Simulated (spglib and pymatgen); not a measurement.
Space group P-62m (No. 189); a = 8.9627 Å, b = 8.9627 Å, c = 3.6961 Å, α = 90.00°, β = 90.00°, γ = 120.00°

```json
[
 {"atom": "Lu", "site": "3f", "symmetry": "m2m", "x": "0.0000", "y": "0.2767", "z": "0.0000"},
 {"atom": "Lu", "site": "3g", "symmetry": "m2m", "x": "0.3889", "y": "0.3889", "z": "0.5000"},
 {"atom": "Lu", "site": "2c", "symmetry": "-6..", "x": "0.3333", "y": "0.6667", "z": "0.0000"},
 {"atom": "Te", "site": "1b", "symmetry": "-62m", "x": "0.0000", "y": "0.0000", "z": "0.5000"}
]
```

In a 2×2×2 supercell of the conventional cell, repeated periodically, the Te atom at (0.0000, 0.0000, 0.5000) of the first cell is removed; no atom relaxes.

Q: Which space group has the crystal after this change?

A: Hexagonal, point group -6m2 (order 12, from 12), Pearson symbol hP71. (No energy is implied.) Sites in one of the equivalent settings:

Space group P-62m (No. 189); a = b = 17.925 Å, c = 7.392 Å, α = β = 90.00°, γ = 120.00°

```csv
atom,site,symmetry,x,y,z
Lu,6i,..m,0.3616,0.3616,0.2500
Lu,12l,1,0.1384,0.5000,0.2500
Lu,6i,..m,0.8616,0.8616,0.2500
Lu,3f,m2m,0.0000,0.3056,0.0000
Lu,3g,m2m,0.6944,0.6944,0.5000
Lu,6j,m..,0.3056,0.5000,0.0000
Lu,6k,m..,0.3056,0.5000,0.5000
Lu,3f,m2m,0.1944,0.1944,0.0000
Lu,3g,m2m,0.1944,0.1944,0.5000
Lu,12l,1,0.1667,0.3333,0.2500
Lu,4h,3..,0.3333,0.6667,0.2500
Te,1b,-62m,0.0000,0.0000,0.5000
Te,3f,m2m,0.0000,0.5000,0.0000
Te,3g,m2m,0.5000,0.5000,0.5000
```

Coordinates from mp-11584 of the Materials Project (computed, not measured). By spglib and pymatgen, symprec 0.01 Å.
